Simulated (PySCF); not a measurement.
Gas-phase reaction: Al(CH3)2Cl + CH3Cl + 6 C2H2 (acetylene) ⇌ AlHCl2 + 5 C3H4 (propyne)

Energies from PySCF, thermal terms from the rigid-rotor harmonic-oscillator model, ideal gas at 1 bar. † marks an energy on the PBE0/def2-TZVP geometry and frequencies; other levels use their own. CCSD(T) freezes the core. 6-31G* has spherical d functions here. All species are closed-shell singlets. B3LYP is the form with VWN-RPA correlation. Methyl groups turn as free rotors in Al(CH3)2Cl. Al(CH3)2Cl, AlHCl2: computed as isolated molecules; such fragments, hydroxides, amides, oligomers or adducts are transient or little studied in the gas. CCSD(T) isn't extrapolated to the basis-set limit; its ΔH°(298 K) is -519.3 kJ in def2-SVP and -466.3 kJ in def2-TZVPP. The harmonic model lacks anharmonicity and excited electronic states, which grow with temperature; levels with a mode under 35 cm⁻¹ are left out.

ΔH° and ΔS° at 298 K: B3LYP/def2-TZVP† -484 kJ, -259 J/K; BLYP/def2-TZVP† -451 kJ, -259 J/K; CCSD(T)/def2-SVP† -519 kJ, -259 J/K; HF/6-31G* -527 kJ, -257 J/K.

With the heat capacities included, give log10 K (1 bar) at 600, 1200, 1400, 1800, 2000 K from B3LYP/def2-TZVP†, BLYP/def2-TZVP†, CCSD(T)/def2-SVP†, HF/6-31G*.


| T (K) | B3LYP/def2-TZVP† | BLYP/def2-TZVP† | CCSD(T)/def2-SVP† | HF/6-31G* |
|---|---|---|---|---|
| 600 | 28.3 | 25.4 | 31.3 | 32.2 |
| 1200 | 6.7 | 5.3 | 8.2 | 8.8 |
| 1400 | 3.6 | 2.4 | 5.0 | 5.5 |
| 1800 | -0.4 | -1.4 | 0.6 | 1.0 |
| 2000 | -1.8 | -2.7 | -0.9 | -0.5 |
